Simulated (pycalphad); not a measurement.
All values are pycalphad results on the COST 507 light-alloy database (1999) (1 atm), not direct measurements. The database dates from 1999; later assessments differ in places, in temperatures and in the compounds included. Kinetics are ignored, which matters at the lower temperatures.

Molar enthalpy of Zr-20.75Al (wt.%) in equilibrium (SER reference):

```
T (°C)  H (kJ/mol)           phases
------  ----------  ---------------
2077         51.83           liquid
1927         46.24           liquid
1777         40.67           liquid
1627         35.17           liquid
1552         32.45           liquid
1477          4.25  AL4ZR5 + AL3ZR2
1402          1.57  AL4ZR5 + AL3ZR2
1327         -1.08  AL4ZR5 + AL3ZR2
1177         -6.92    AL4ZR5 + ALZR
1027        -12.04    AL4ZR5 + ALZR
877         -17.06    AL4ZR5 + ALZR
727         -22.00    AL4ZR5 + ALZR
577         -26.89    AL4ZR5 + ALZR
427         -31.49    AL4ZR5 + ALZR
277         -35.83    AL4ZR5 + ALZR
```

Cooling from 1552 °C to 1477 °C, across the freezing range, releases 28.2 kJ/mol, or 462 J/g. The slope is 36 J/(mol K) in the liquid and 36 J/(mol K) just below the solidus, where it includes any heat of precipitation. Liquidus 1495 °C, solidus 1492 °C. Changes were sought between steps of 75 K, so a narrower field can be missed.

Database names, with the compositions (at.%) that they take in these runs: AL4ZR5: Zr 56 Al 44; AL3ZR2: Al 60 Zr 40; ALZR: Zr 50 Al 50.
